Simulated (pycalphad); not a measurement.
Source of the numbers: pycalphad with the COST 507 light-alloy database (1999); pressure 1 atm. The database dates from 1999; later assessments differ in places, in temperatures and in the compounds included. Amounts are mole fractions of atoms. Kinetics are ignored, which matters at the lower temperatures.

Problem. Give the equilibrium state of Cu-7.07Mg (wt.%) at 400 K.

Solution. fcc, fraction 0.511, with 0.25 Mg wt.%; LAVES_C15, fraction 0.489, with 16.0 Mg wt.%.

Problem. Give the equilibrium state of Cu-7.07Mg (wt.%) at 1050 K.

Solution. 
```
T = 1050.00 K, P = 101325 Pa, N = 1 mol of atoms
G = -56491 J/mol, H = 25528 J/mol, S = 78.11 J/(mol K)  (SER reference)
chemical potentials (J/mol): Cu -50123, Mg -88511
phase             fraction      x(Cu)      x(Mg)
LIQUID              0.8656     0.8164     0.1836
FCC_A1              0.1344     0.9483     0.0517
```

Database names, with the compositions (at.%) that they take in these runs: LAVES_C15: Cu 67-69 Mg 31-33. FCC_A1 is fcc.
